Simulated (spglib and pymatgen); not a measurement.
# K2LiTmCl6: one structure

```
CELL_PARAMETERS angstrom
      0.00000     5.16041     5.16041
      5.16041     0.00000     5.16041
      5.16041     5.16041     0.00000
ATOMIC_POSITIONS crystal
  K  0.75000 0.75000 0.75000
  K  0.25000 0.25000 0.25000
  Li 0.50000 0.50000 0.50000
  Tm 0.00000 0.00000 0.00000
  Cl 0.74896 0.25104 0.25104
  Cl 0.25104 0.74896 0.74896
  Cl 0.25104 0.74896 0.25104
  Cl 0.74896 0.25104 0.74896
  Cl 0.25104 0.25104 0.74896
  Cl 0.74896 0.74896 0.25104
```

**Question.** Compute the reciprocal basis b1, b2, b3 (a_i·b_j = 2π δ_ij).

**Answer.** rows in 1/Å:
```
-0.6088   0.6088   0.6088
 0.6088  -0.6088   0.6088
 0.6088   0.6088  -0.6088
```

Zone volume 0.9025 Å⁻³.

**Question.** Reduce the Γ-centred 6×6×6 Monkhorst–Pack mesh by symmetry and time reversal: how many points are left?

**Answer.** 16 of 216.

The structure is the DFT-relaxed one (GGA, GGA+U or r2SCAN) of Materials Project entry mp-1111657. Worked out with spglib and pymatgen to 0.01 Å.
